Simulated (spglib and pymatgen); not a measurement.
**PmF$_{3}$ in I4/mmm**

Space group I4/mmm (No. 139); a = 3.7158 Å, b = 3.7158 Å, c = 6.5031 Å, α = 90.00°, β = 90.00°, γ = 90.00°

| atom | site | symmetry | x | y | z |
|---|---|---|---|---|---|
| Pm | 2a | 4/mmm | 0.0000 | 0.0000 | 0.0000 |
| F | 4d | -4m2 | 0.0000 | 0.5000 | 0.2500 |
| F | 2b | 4/mmm | 0.0000 | 0.0000 | 0.5000 |

**Question.** Do the factor-group analysis of the Γ-point phonons.

**Answer.** Point group 4/mmm, 4 atoms in the primitive cell, 12 modes. Γ = B1g + Eg + 3A2u + 3Eu. Acoustic: A2u + Eu. IR active: 2A2u + 2Eu. Raman active: B1g + Eg. Silent: none. (Labels as in phonopy's character tables, standard setting.)

Coordinates from mp-862901 of the Materials Project (computed, not measured). By spglib and pymatgen, symprec 0.01 Å.
